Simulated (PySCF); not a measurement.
Gas-phase reaction: Si2N + NH2 + 2 H2 ⇌ 2 H2SiNH

Method: PySCF energies plus ideal-gas RRHO corrections (1 bar). † marks an energy on the PBE0/def2-TZVP geometry and frequencies; other levels use their own. Open shells (unrestricted): Si2N (multiplicity 2), NH2 (multiplicity 2); the rest are closed-shell singlets. Spin-orbit splitting is ignored; it lowers the true energy and changes the entropy of Si2N. H2SiNH: computed as isolated molecules; such fragments, hydroxides, amides, oligomers or adducts are transient or little studied in the gas.

BLYP/def2-TZVP† gives ΔH°(298 K) = -207 kJ.

### Question
What do PBE0/def2-QZVP†, M06-2X/def2-TZVP†, PBE/def2-SVP give?

### Answer
PBE0/def2-QZVP†: -243 kJ; M06-2X/def2-TZVP†: -223 kJ; PBE/def2-SVP: -247 kJ. For scale, ΔH°(298 K) is -207 kJ at this level, -245 kJ at ωB97M-V/def2-TZVP†, and runs from -708 to -191 kJ over the 14 levels computed.
